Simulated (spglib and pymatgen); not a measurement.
# Ho$_{5}$NiBi$_{2}$ in Pnma

Space group Pnma (No. 62); a = 12.281 Å, b = 8.807 Å, c = 8.012 Å, α = β = γ = 90.00°

```csv
atom,site,symmetry,x,y,z
Ho,4c,.m.,0.2995,0.2500,0.3438
Ho,4c,.m.,0.1885,0.2500,0.8790
Ho,4c,.m.,0.0014,0.2500,0.4502
Ho,8d,1,0.0649,0.5394,0.1765
Ni,4c,.m.,0.0102,0.2500,0.0734
Bi,8d,1,0.1736,0.0087,0.5681
```

Q: List all atoms of the conventional cell.

A: 32 atoms, in fractional coordinates:

| atom | x | y | z |
|---|---|---|---|
| Ho | 0.2005 | 0.7500 | 0.8438 |
| Ho | 0.2995 | 0.2500 | 0.3438 |
| Ho | 0.7005 | 0.7500 | 0.6562 |
| Ho | 0.7995 | 0.2500 | 0.1562 |
| Ho | 0.1885 | 0.2500 | 0.8790 |
| Ho | 0.3115 | 0.7500 | 0.3790 |
| Ho | 0.6885 | 0.2500 | 0.6210 |
| Ho | 0.8115 | 0.7500 | 0.1210 |
| Ho | 0.0014 | 0.2500 | 0.4502 |
| Ho | 0.4986 | 0.7500 | 0.9502 |
| Ho | 0.5014 | 0.2500 | 0.0498 |
| Ho | 0.9986 | 0.7500 | 0.5498 |
| Ho | 0.0649 | 0.5394 | 0.1765 |
| Ho | 0.0649 | 0.9606 | 0.1765 |
| Ho | 0.4351 | 0.0394 | 0.6765 |
| Ho | 0.4351 | 0.4606 | 0.6765 |
| Ho | 0.5649 | 0.5394 | 0.3235 |
| Ho | 0.5649 | 0.9606 | 0.3235 |
| Ho | 0.9351 | 0.0394 | 0.8235 |
| Ho | 0.9351 | 0.4606 | 0.8235 |
| Ni | 0.0102 | 0.2500 | 0.0734 |
| Ni | 0.4898 | 0.7500 | 0.5734 |
| Ni | 0.5102 | 0.2500 | 0.4266 |
| Ni | 0.9898 | 0.7500 | 0.9266 |
| Bi | 0.1736 | 0.0087 | 0.5681 |
| Bi | 0.1736 | 0.4913 | 0.5681 |
| Bi | 0.3264 | 0.5087 | 0.0681 |
| Bi | 0.3264 | 0.9913 | 0.0681 |
| Bi | 0.6736 | 0.0087 | 0.9319 |
| Bi | 0.6736 | 0.4913 | 0.9319 |
| Bi | 0.8264 | 0.5087 | 0.4319 |
| Bi | 0.8264 | 0.9913 | 0.4319 |

Structure: Materials Project mp-1212503, relaxed with DFT. Worked out with spglib and pymatgen to 0.01 Å.
